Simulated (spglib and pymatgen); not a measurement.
## Y3(SiNi)2 structure problem

```cif
data_Ni4Si4Y6
_chemical_formula_sum 'Y6 Si4 Ni4'
_space_group_name_H-M_alt 'Immm'
_space_group_IT_number 71
_space_group_name_Hall '-I 2 2'
_cell_length_a 4.05802
_cell_length_b 4.11930
_cell_length_c 16.98294
_cell_angle_alpha 90.000
_cell_angle_beta 90.000
_cell_angle_gamma 90.000
loop_
_space_group_symop_operation_xyz
  'x, y, z'
  '-x, -y, -z'
  '-x, -y, z'
  'x, y, -z'
  'x, -y, -z'
  '-x, y, z'
  '-x, y, -z'
  'x, -y, z'
  'x+1/2, y+1/2, z+1/2'
  '-x+1/2, -y+1/2, -z+1/2'
  '-x+1/2, -y+1/2, z+1/2'
  'x+1/2, y+1/2, -z+1/2'
  'x+1/2, -y+1/2, -z+1/2'
  '-x+1/2, y+1/2, z+1/2'
  '-x+1/2, y+1/2, -z+1/2'
  'x+1/2, -y+1/2, z+1/2'
loop_
_atom_site_label
_atom_site_type_symbol
_atom_site_symmetry_multiplicity
_atom_site_Wyckoff_symbol
_atom_site_fract_x
_atom_site_fract_y
_atom_site_fract_z
_atom_site_occupancy
Y1 Y 4 j 0.50000 0.00000 0.18069 1
Y2 Y 2 a 0.00000 0.00000 0.00000 1
Si1 Si 4 j 0.00000 0.50000 0.13775 1
Ni1 Ni 4 i 0.00000 0.00000 0.43040 1
```

Compute the powder pattern for Ag Kα radiation (λ = 0.560885 Å).

Simulated powder pattern, Ag Kα, λ = 0.560885 Å (kinematic, ideal powder, no thermal factors, no anomalous dispersion; the 30 strongest lines at most, above 1 %, up to 2θ = 30°):

```
2θ (°)  d (Å)  I/Imax (%)             hkl
------  -----  ----------  --------------
3.79    8.491         8.8           (002)
8.15    3.947         6.0           (101)
9.66    3.331         4.1           (013)
9.76    3.298          29           (103)
11.37   2.830         7.7           (006)
11.76   2.737         100           (112)
12.29   2.621          56           (015)
13.48   2.390          18           (114)
15.42   2.090         6.0           (017)
15.48   2.082          23           (107)
15.65   2.060          27           (020)
15.89   2.029          26           (200)
15.94   2.022          21           (116)
18.48   1.747          11           (123)
18.87   1.711          18     (109)+(118)
19.39   1.665         3.7           (026)
20.13   1.604          28           (215)
22.08   1.464          16  (127)+(1 1 10)
22.21   1.456         3.9           (217)
22.37   1.446          28  (220)+(0 1 11)
24.61   1.316          13           (129)
25.20   1.286          11           (132)
25.45   1.273         6.8           (035)
25.50   1.271          11           (312)
27.45   1.182         6.2  (136)+(1 2 11)
27.46   1.181         3.9           (307)
27.56   1.177         9.6        (2 1 11)
27.73   1.170         3.7           (316)
29.04   1.119         9.2        (1 1 14)
29.56   1.099         4.4     (309)+(318)
```

Coordinates from mp-1207763 of the Materials Project (computed, not measured). (spglib and pymatgen; tolerance 0.01 Å.)
